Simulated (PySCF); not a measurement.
C2H6Ge, SMILES [CH3][Ge][CH3] (connectivity only; charge and spin as stated), neutral, multiplicity 1. Geometry optimised at PBE-D3(BJ)/def2-SVP.

Level of theory: PBE-D3(BJ)/def2-SVP in PySCF 2.14.0.

Harmonic wavenumbers (cm⁻¹): 89, 101, 215, 485, 512, 545, 583, 676, 792, 1153, 1164, 1351, 1356, 1375, 1380, 2939, 2941, 3031, 3035, 3083, 3083. Rotational constants (GHz): 10.58, 6.578, 4.275; symmetry number 2.

Q: Work out the zero-point energy and the ideal-gas rigid-rotor harmonic-oscillator thermochemistry at 298.15 K and 1 atm.

A: ZPE = ½ Σ hcν = ½ × 29888 cm⁻¹ = 178.77 kJ/mol. H − E(el) = 196.87 kJ/mol. Entropy in J/(mol K): translation 166.51, rotation 96.72, vibration 51.15, total 314.38. G − E(el) = 103.14 kJ/mol. Cp = 87.38 J/(mol K). Modes under 150 cm⁻¹ make the vibrational entropy uncertain.
